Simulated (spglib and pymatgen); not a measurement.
Rb2CrAgF6: cubic, a = 8.7782 Å, b = 8.7782 Å, c = 8.7782 Å, α = 90.00°, β = 90.00°, γ = 90.00°.

### Question
Compute d for (3 -1 -1) and (3 3 -1) and their interplanar angle.

### Answer
d(3 -1 -1) = 2.647 Å, d(3 3 -1) = 2.014 Å, angle between normals 61.0°; both lie in the zone [103].

### Question
Compute d for (0 3 -1) and (2 -1 2) and their interplanar angle.

### Answer
d(0 3 -1) = 2.776 Å, d(2 -1 2) = 2.926 Å, angle between normals 121.8°; both lie in the zone [5 -2 -6].

### Question
Compute d for (2 -2 3) and (221) and their interplanar angle.

### Answer
d(2 -2 3) = 2.129 Å, d(221) = 2.926 Å, angle between normals 76.0°; both lie in the zone [-2 1 2].

Coordinates from mp-1110610 of the Materials Project (computed, not measured). By spglib and pymatgen, symprec 0.01 Å.
